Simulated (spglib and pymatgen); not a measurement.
**Cs2KFeF6: one structure**

Cs2KFeF6: cubic, a = 9.2080 Å, b = 9.2080 Å, c = 9.2080 Å, α = 90.00°, β = 90.00°, γ = 90.00°.

**Question.** Give the spacings of the planes (2 3 -2) and (-2 2 3) and the angle between them.

**Answer.** d(2 3 -2) = 2.233 Å, d(-2 2 3) = 2.233 Å, angle between normals 103.6°; both lie in the zone [13 -2 10].

**Question.** Give the spacings of the planes (3 -1 3) and (3 -2 2) and the angle between them.

**Answer.** d(3 -1 3) = 2.112 Å, d(3 -2 2) = 2.233 Å, angle between normals 18.9°; both lie in the zone [4 3 -3].

**Question.** Give the spacings of the planes (3 -1 -2) and (210) and the angle between them.

**Answer.** d(3 -1 -2) = 2.461 Å, d(210) = 4.118 Å, angle between normals 53.3°; both lie in the zone [2 -4 5].

Coordinates from mp-559454 of the Materials Project (computed, not measured). By spglib and pymatgen, symprec 0.01 Å.
